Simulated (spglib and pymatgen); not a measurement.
```cif
data_Al8Tm12
_chemical_formula_sum 'Tm12 Al8'
_space_group_name_H-M_alt 'P42/mnm'
_space_group_IT_number 136
_space_group_name_Hall '-P 4n 2n'
_cell_length_a 8.07445
_cell_length_b 8.07445
_cell_length_c 7.50120
_cell_angle_alpha 90.000
_cell_angle_beta 90.000
_cell_angle_gamma 90.000
loop_
_atom_site_label
_atom_site_type_symbol
_atom_site_symmetry_multiplicity
_atom_site_Wyckoff_symbol
_atom_site_fract_x
_atom_site_fract_y
_atom_site_fract_z
_atom_site_occupancy
Tm1 Tm 4 d 0.00000 0.50000 0.25000 1
Tm2 Tm 4 f 0.34817 0.34817 0.00000 1
Tm3 Tm 4 g 0.29818 0.29818 0.50000 1
Al1 Al 8 j 0.11879 0.11879 0.19827 1
```

Question: Describe the stacking of atomic layers parallel to (110) and the surface mesh of an ideal cut.

Answer: Surface mesh 7.501 Å × 11.419 Å, angle 90.0°, area 85.66 Å². The stacking repeats (up to a lateral shift) every 5.709 Å. Layers (atoms within 0.1 Å grouped), per mesh:

```tsv
layer	height (Å)	atoms	gap to next (Å)
1	0.00	Al2	0.38
2	0.38	Tm	0.57
3	0.95	Tm	0.55
4	1.50	Tm4	0.55
5	2.05	Tm	0.57
6	2.62	Tm	0.38
7	3.00	Al2	1.36
8	4.35	Al4 Tm4	1.36
```

Structure: Materials Project mp-982635, relaxed with DFT. (spglib and pymatgen; tolerance 0.01 Å.)
